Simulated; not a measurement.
Job for the program: U-PBE/def2-TZVPP on CuGe, 2S+1 = 4, a spin state set in the input, which need not be the lowest, a point of a bond scan (R = 2.301 Å).

Input for the program:
```yaml
crystal:
  periodic: [false, false, false]
  atoms:
    - {symbol: Cu, position_ang: [0.00000000, 0.00000000, 0.00000000]}
    - {symbol: Ge, position_ang: [0.00000000, 0.00000000, 2.30070800]}
basis:
  gaussian:
    orbitals: def2-TZVPP
    pivot_positions_ang: [[0.00000000, 0.00000000, 0.00000000], [0.00000000, 0.00000000, 2.30070800]]
hamiltonian:
  xc: {name: PBE}
magnetization: {spin_polarized: true, initial_magnetization: 3}
output: {forces: true, orbitals: {seedname: ./end}}
```

Problem. Give the final energy of this run.

Solution. -3716.9002 hartree.

Problem. How many basis functions does it have, and what does it roughly cost on one machine?

Solution. 112 functions; around 11 core-seconds (rough).
